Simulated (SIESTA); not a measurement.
Band structure of Y3Mg (P1, 4 atoms in the cell).

```
Y3Mg
1.0
    3.53643     0.00000     0.00000
   -1.76822     3.06264     0.00000
    0.00000     0.00000    11.47128
Y Mg
3 1
Cartesian
  0.00373   0.00135   5.71607
  0.01594   2.03040   2.84155
 -0.01542   2.06634   8.62423
 -0.00425  -0.01458   0.02505
```

Method of the run: SIESTA with GGA PBEsol, numerical atomic orbitals DZP, PseudoDojo PBEsol standard norm-conserving potentials (rewritten from UPF to PSML).

Settings: XC.functional = GGA; XC.authors = PBEsol; potentials = PseudoDojo PBEsol standard; PAO.BasisSize = DZP; PAO.EnergyShift = 0.01 Ry; MeshCutoff = 300 Ry; kgrid.MonkhorstPack = 6 6 2; OccupationFunction = FD; ElectronicTemperature = 1160.45 K; MaxSCFIterations = 150; SCF.Mixer.Method = Broyden; SCF.Mixer.Weight = 0.25; SCF.Mixer.History = 6; SCF.DM.Tolerance = 1.0E-05.

The starting cell comes from a database of computed structures (which also holds hypothetical and non-ambient phases and stackings), without a prior relaxation at this level. Its atoms were displaced at random from the sites of space group no. 187. Values carry the incompleteness of an atom-centred basis.

Levels in eV from the Fermi level, bands 19 to 24:
| point | 19 | 20 | 21 | 22 | 23 | 24 |
|---|---|---|---|---|---|---|
| Γ | -3.58 | -1.87 | 0.09 | 0.78 | 1.37 | 1.80 |
| M | -1.59 | -1.14 | -0.53 | -0.43 | 0.16 | 0.28 |
| K | -0.52 | -0.48 | -0.44 | -0.36 | 0.10 | 0.12 |
| A | -2.50 | -2.37 | -0.04 | 0.76 | 1.44 | 1.80 |
| L | -1.51 | -1.32 | -0.47 | -0.37 | -0.17 | 0.56 |
| H | -0.49 | -0.44 | -0.37 | -0.35 | -0.15 | 0.21 |

Bands cross the Fermi level along this path, so the cell is metallic at this level.

Higher empty bands are left out: an atom-centred basis made for the valence describes them poorly.
